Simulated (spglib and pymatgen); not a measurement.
Simulated powder pattern, Fe Kα, λ = 1.93735 Å (kinematic, ideal powder, no thermal factors, no anomalous dispersion; the 14 strongest lines at most, above 1 %, up to 2θ = 90°):

```tsv
2θ (°)	I/Imax (%)
31.53	10
39.88	14
41.47	42
41.83	32
52.71	55
53.31	100
60.37	22
64.16	27
65.83	8.7
69.46	8.8
75.40	7.2
76.39	25
81.11	17
84.49	13
```

**Question.** Pick the candidate that matches the pattern.
A. Pr(Co2B)6, R-3m, hexagonal axes (No. 166), a = b = 9.3993 Å, c = 7.3910 Å, α = β = 90.00°, γ = 120.00°
B. Pr(BO2)3, C2/c (No. 15), a = 9.8443 Å, b = 8.1403 Å, c = 6.3978 Å, α = γ = 90.00°, β = 126.60°
C. Pr2Co12P7, P-6 (No. 174), a = b = 8.9979 Å, c = 3.6983 Å, α = β = 90.00°, γ = 120.00°
D. Pr(BOs)4, P4₂/n, origin choice 1 (No. 86), a = b = 7.6302 Å, c = 4.0092 Å, α = β = γ = 90.00°

**Answer.** A, Pr(Co2B)6, R-3m, hexagonal axes (No. 166), a = b = 9.3993 Å, c = 7.3910 Å, α = β = 90.00°, γ = 120.00°

Other candidates: Pr(BO2)3, DFT-relaxed, Materials Project mp-11183; Pr2Co12P7, DFT-relaxed, Materials Project mp-978102; Pr(BOs)4, DFT-relaxed, Materials Project mp-1188588.

Structure: Materials Project mp-1105562, relaxed with DFT. Worked out with spglib and pymatgen to 0.01 Å.
